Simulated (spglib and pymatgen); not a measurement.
Space group Pnma (No. 62); a = 8.9007 Å, b = 4.2811 Å, c = 11.6623 Å, α = β = γ = 90.00°

```json
[
 {"atom": "Bi", "site": "4c", "symmetry": ".m.", "x": "0.3980", "y": "0.2500", "z": "0.4101"},
 {"atom": "Bi", "site": "4c", "symmetry": ".m.", "x": "0.3104", "y": "0.2500", "z": "0.1154"},
 {"atom": "Bi", "site": "4c", "symmetry": ".m.", "x": "0.1042", "y": "0.7500", "z": "0.3270"},
 {"atom": "Rh", "site": "4c", "symmetry": ".m.", "x": "0.1028", "y": "0.2500", "z": "0.4808"}
]
```

### Question
Expand the sites to the full conventional cell.

### Answer
16 atoms, in fractional coordinates:

```csv
atom,x,y,z
Bi,0.1020,0.7500,0.9101
Bi,0.3980,0.2500,0.4101
Bi,0.6020,0.7500,0.5899
Bi,0.8980,0.2500,0.0899
Bi,0.1896,0.7500,0.6154
Bi,0.3104,0.2500,0.1154
Bi,0.6896,0.7500,0.8846
Bi,0.8104,0.2500,0.3846
Bi,0.1042,0.7500,0.3270
Bi,0.3958,0.2500,0.8270
Bi,0.6042,0.7500,0.1730
Bi,0.8958,0.2500,0.6730
Rh,0.1028,0.2500,0.4808
Rh,0.3972,0.7500,0.9808
Rh,0.6028,0.2500,0.0192
Rh,0.8972,0.7500,0.5192
```

The structure is the DFT-relaxed one (GGA, GGA+U or r2SCAN) of Materials Project entry mp-581990. Analysis: spglib and pymatgen, 0.01 Å.
